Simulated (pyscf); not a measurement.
9 group-13 steps of one kind (four-centre exchange, closed-shell): barrier in kcal/mol, from the separated reactants or the lowest minimum found. Structures and frequencies: ωB97X-D3(BJ)/def2-SVP in PySCF. Functionals in def2-TZVP; the last column is ωB97M-D3(BJ)/def2-TZVP. Rows were drawn at random from the steps of this kind and element class whose saddle was verified and whose references are stable.

```csv
step,PBE,B3LYP-D3(BJ),PBE0-D3(BJ),ωB97M-D3(BJ)
`[BH]=[NH]` + `[FH]` -> `[NH]=[B][F]` + `[H][H]`,31.1,39.5,36.3,40.0
`[OH][BH][Cl]` + `[ClH]` -> `[OH][B]([Cl])[Cl]` + `[H][H]`,22.5,29.1,24.5,30.0
`[O]=[B][OH]` + `[BH3]` → `[BH2][O][B]=[O]` + `[H][H]`,3.7,10.5,6.4,10.5
`[CH3][B]=[NH]` + `[H][H]` → `[BH]=[NH]` + `[CH4]`,?,63.0,57.2,63.5
`[CH3][Ga]([OH])[OH]` + `[H][H]` -> `[OH][GaH][OH]` + `[CH4]`,42.6,47.4,43.1,47.5
`[CH3][OH]` + `[OH][BH][OH]` -> `[OH][B]([OH])[OH]` + `[CH4]`,55.7,62.2,61.6,63.5
`[BH2][O][GeH3]` + `[ClH]` -> `[Cl][GeH3]` + `[BH2][OH]`,9.7,11.1,9.8,12.5
`[OH2]` + `[OH][BH][OH]` → `[OH][B]([OH])[OH]` + `[H][H]`,?,30.1,26.0,29.0
`[FH]` + `[F][B]([F])[SiH3]` -> `[F][B]([F])[F]` + `[SiH4]`,15.8,23.0,19.6,22.8
```

**Question.** Fill in the missing entries.

**Answer.** 
- `[CH3][B]=[NH]` + `[H][H]` → `[BH]=[NH]` + `[CH4]`, PBE: 53.9
- `[OH2]` + `[OH][BH][OH]` → `[OH][B]([OH])[OH]` + `[H][H]`, PBE: 24.2

Differences from the last column (kcal/mol): PBE: mean -6.7, median -7.0, mean size 6.7, lower in 9 of 9; B3LYP-D3(BJ): mean -0.4, median -0.4, mean size 0.7, lower in 6 of 9; PBE0-D3(BJ): mean -3.9, median -3.7, mean size 3.9, lower in 9 of 9. PBE is closest for row 7 (2.8 kcal/mol apart) and farthest for row 4 (9.6 kcal/mol). PBE, r²SCAN and M06-2X carry no added dispersion term. The last column is a level with limits of its own. Each barrier is that of the saddle found. Elements up to Kr have no core potential and no relativistic terms here.
